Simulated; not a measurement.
System: AlH2 (charge 0, doublet). SMILES: [AlH2]
Geometry from a B3LYP-D3(BJ)/def2-TZVP optimisation:
```xyz
3

Al     0.0874     0.0163     0.0646
H     -0.3521    -1.4588    -0.3706
H     -0.7845     1.2463    -0.4697
```
Charge 0, spin multiplicity 2.

Atomisation energy built up term by term with the program (kcal/mol; UHF references for open shells; valence terms freeze the core; atomic spin-orbit terms are left out). CBS marks a two-point X^-3 extrapolation of the correlation energy; Hartree-Fock from the larger set (for Q and 5 zeta extrapolated as (X+1)exp(-9√X)).

```
term                                            basis  kcal/mol
-----------------------  ----------------------------  --------
Hartree-Fock             CBS(cc-pV(Q+d)Z,cc-pV(5+d)Z)         ?
CCSD correlation         CBS(cc-pV(Q+d)Z,cc-pV(5+d)Z)         ?
(T)                      CBS(cc-pV(Q+d)Z,cc-pV(5+d)Z)      0.29
CCSDT - CCSD(T)                           cc-pV(D+d)Z      0.05
(Q)                                       cc-pV(D+d)Z      0.01
core correlation                            cc-pwCVTZ     -0.92
scalar relativity (X2C)    cc-pVTZ-DK against cc-pVTZ     -0.34
sum: De                                                       ?
```

Task: Complete the blanks.

Result: 
- Hartree-Fock, kcal/mol: 100.40
- CCSD correlation, kcal/mol: 24.47
- sum: De, kcal/mol: 124.0
